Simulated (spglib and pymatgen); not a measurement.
**Tm4InRh: a form to analyse**

Tm$_{4}$InRh: cubic, a = 13.3979 Å, b = 13.3979 Å, c = 13.3979 Å, α = 90.00°, β = 90.00°, γ = 90.00°.

Question: Give the spacings of the planes (2 3 -2) and (133) and the angle between them.

Answer: d(2 3 -2) = 3.249 Å, d(133) = 3.074 Å, angle between normals 73.8°; both lie in the zone [15 -8 3].

Question: Compute d for (2 1 -1) and (-2 1 3) and their interplanar angle.

Answer: d(2 1 -1) = 5.470 Å, d(-2 1 3) = 3.581 Å, angle between normals 130.9°; both lie in the zone [1 -1 1].

Question: Compute d for (102) and (100) and their interplanar angle.

Answer: d(102) = 5.992 Å, d(100) = 13.398 Å, angle between normals 63.4°; both lie in the zone [010].

Coordinates from mp-582278 of the Materials Project (computed, not measured). By spglib and pymatgen, symprec 0.01 Å.
